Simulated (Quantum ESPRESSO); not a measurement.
Quantum ESPRESSO 7.5, DFT, PBE, plane waves, PseudoDojo 0.5 standard norm-conserving PBE (local tails restored to the Coulomb form): fcc Al, atoms displaced (Al16), 16 atoms. Basis and mesh were picked for this test and aren't claimed converged.

```
Property                                                Value
----------------------------  -------------------------------
cell                          8.10, 8.10, 4.05 Å; 90, 90, 90°
distance to the nearest atom                   2.72 to 2.80 Å
task                                                      scf
k mesh                                                  3×3×5
ecutwfc                                                 40 Ry
ecutrho                                                160 Ry
occupations                                          smearing
smearing                                                   mv
degauss                                               0.02 Ry
conv_thr                                           1.6e-08 Ry
tprnfor                                                  true
tstress                                                 false
k-point pools (-nk)                                         8
diagonalization                               david (default)
k-points computed                                          23
bands                                                      29
electrons                                                  48
G-vectors of the density                                61363
FFT grid                                             64×64×32
```

Settings of this run: mixing_mode = local-TF, mixing_beta = 0.2, mixing_ndim = 8; 8 ranks.

```tsv
SCF iteration	band solver's avg # of iterations (first pass)	estimated scf accuracy (Ry)
1	3.2	0.10960819
2	1.0	0.08285850
3	1.1	0.00050278
4	17.3	0.00152666
5	5.5	0.00160550
6	1.0	0.00186286
7	4.1	0.00650808
8	1.0	0.00728303
9	1.0	0.00789652
10	1.0	0.00806666
11	1.0	0.00820064
12	5.0	0.00008501
13	2.3	0.00015942
14	1.3	0.00024357
15	1.0	0.00028515
16	1.4	0.00013517
17	1.0	0.00013618
18	1.0	0.00014314
19	1.0	0.00009075
20	1.0	0.00008093
21	1.5	0.00001844
22	4.5	0.00000113
23	5.5	0.00000239
24	3.4	0.00000120
25	2.5	0.00000005
26	5.7	0.00000031
27	2.0	0.00000019
28	3.8	0.00000001
```

It converged after 28 SCF iterations.

Question: Which change of one setting makes this cycle converge in far fewer steps?

Answer: One answer among several that fit: mixing_mode = plain (13 SCF iterations) or mixing_beta = 0.7 (13 SCF iterations), all else kept. The other changes of this size gave: mixing_mode = TF (19); mixing_beta = 0.4 (19); mixing_beta = 0.1 (22). The first change moves the result by: energy under 0.001 meV/atom, forces (largest component) 0.11 meV/Å. Counts are of single runs.
